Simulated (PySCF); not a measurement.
A small calculation by hand: chemical shift, span and skew from a shielding tensor

(Z)-4-aminobut-2-enenitrile (C₄H₆N₂), SMILES N#C/C=C\CN. Atoms are numbered in the order given.

```xyz
12

N      2.5025     0.8308    -0.5681
C      1.7718     0.0403    -0.1310
C      0.8859    -0.9397     0.4202
C     -0.4522    -0.8864     0.2887
C     -1.2281     0.1683    -0.4409
N     -2.3567     0.6098     0.3705
H      1.3589    -1.7612     0.9660
H     -1.0573    -1.6691     0.7578
H     -0.5427     0.9710    -0.7795
H     -1.6344    -0.2980    -1.3580
H     -2.9807     1.2006    -0.1773
H     -2.0286     1.1778     1.1520
```

Geometry: B3LYP-D3(BJ)/def2-SVP. The values are those of a single conformer.

GIAO shieldings from PBE/pcSseg-1 (PySCF), non-relativistic, no solvent. The symmetric part of the tensor of N6 has the principal values 188.3, 237.1, 248.8 ppm. The same nucleus in NH3 has σ = 267.0 ppm at this level (PySCF, at its B3LYP-D3(BJ)/def2-TZVP geometry).

**Question.** Work out the isotropic shielding, the ¹⁵N shift against NH3, the span and the skew.

**Answer.** 
σ(iso) = (σ11 + σ22 + σ33)/3 = 224.7 ppm. δ = σ(ref) − σ(iso) = 267.0 − (224.7) = 42.3 ppm.
Span Ω = σ33 − σ11 = 60.5 ppm. Skew κ = 3(σ(iso) − σ22)/Ω = -0.61. Tumbling in solution averages the tensor to δ; in a static solid the shielding alone would spread this spin-1/2 line over Ω.
